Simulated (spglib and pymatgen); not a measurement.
```
LaPt5
1.0
    5.42855     0.00000     0.00000
   -2.71427     4.70126     0.00000
    0.00000     0.00000     4.39333
La Pt
1 5
Direct
  0.00000   0.00000   0.00000
  0.33333   0.66667   0.00000
  0.66667   0.33333   0.00000
  0.50000   0.00000   0.50000
  0.50000   0.50000   0.50000
  0.00000   0.50000   0.50000
```

Problem. Give the reciprocal lattice vectors (with 2π) and the volume of the Brillouin zone.

Solution. rows in 1/Å:
```
1.1574  0.6682  0.0000
0.0000  1.3365  0.0000
0.0000  0.0000  1.4302
```

Zone volume 2.212 Å⁻³.

Problem. How many irreducible k-points remain of a Γ-centred 12×12×10 mesh, with time reversal?

Solution. 114 of 1440.

Problem. Which high-symmetry points and path would a band plot use?

Solution. One answer among several that fit: the path of Hinuma et al. (seekpath, lattice type hP2): Γ–M, M–K, K–Γ, Γ–A, A–L, L–H, H–A, L–M, H–K.

```
point      k1      k2      k3
-----  ------  ------  ------
Γ      0.0000  0.0000  0.0000
M      0.5000  0.0000  0.0000
K      0.3333  0.3333  0.0000
A      0.0000  0.0000  0.5000
L      0.5000  0.0000  0.5000
H      0.3333  0.3333  0.5000
```

Coordinates from mp-1832 of the Materials Project (computed, not measured). Analysis: spglib and pymatgen, 0.01 Å.
